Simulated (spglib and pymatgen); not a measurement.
Ba$_{3}$ZnN$_{2}$O structure problem

```
CELL_PARAMETERS angstrom
      4.14977     0.00000     0.00000
      0.00000     4.14977     0.00000
      0.00000     0.00000     9.29283
ATOMIC_POSITIONS crystal
  Ba 0.00000 0.00000 0.21788
  Ba 0.00000 0.00000 0.78212
  Ba 0.50000 0.50000 0.50000
  Zn 0.50000 0.50000 0.00000
  N  0.50000 0.50000 0.80054
  N  0.50000 0.50000 0.19946
  O  0.00000 0.00000 0.50000
```

Q: Give the reciprocal lattice vectors (with 2π) and the volume of the Brillouin zone.

A: rows in 1/Å:
```
1.5141  0.0000  0.0000
0.0000  1.5141  0.0000
0.0000  0.0000  0.6761
```

Zone volume 1.550 Å⁻³.

Q: Reduce the Γ-centred 8×8×4 Monkhorst–Pack mesh by symmetry and time reversal: how many points are left?

A: 45 of 256.

The structure is the DFT-relaxed one (GGA, GGA+U or r2SCAN) of Materials Project entry mp-545788. Analysis: spglib and pymatgen, 0.01 Å.
